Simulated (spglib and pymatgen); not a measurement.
# GdCuSeO in P4/nmm

Space group P4/nmm, origin choice 1 (No. 129); a = 3.936 Å, b = 3.936 Å, c = 8.789 Å, α = 90.00°, β = 90.00°, γ = 90.00°

| atom | site | symmetry | x | y | z |
|---|---|---|---|---|---|
| Gd | 2c | 4mm | 0.5000 | 0.0000 | 0.1323 |
| Cu | 2b | -4m2 | 0.5000 | 0.5000 | 0.5000 |
| Se | 2c | 4mm | 0.0000 | 0.5000 | 0.3205 |
| O | 2a | -4m2 | 0.0000 | 0.0000 | 0.0000 |

Problem. Generate every atomic position in the conventional cell.

Solution. 8 atoms, in fractional coordinates:

```tsv
atom	x	y	z
Gd	0.0000	0.5000	0.8677
Gd	0.5000	0.0000	0.1323
Cu	0.0000	0.0000	0.5000
Cu	0.5000	0.5000	0.5000
Se	0.0000	0.5000	0.3205
Se	0.5000	0.0000	0.6795
O	0.0000	0.0000	0.0000
O	0.5000	0.5000	0.0000
```

The structure is the DFT-relaxed one (GGA, GGA+U or r2SCAN) of Materials Project entry mp-505262. Analysis: spglib and pymatgen, 0.01 Å.
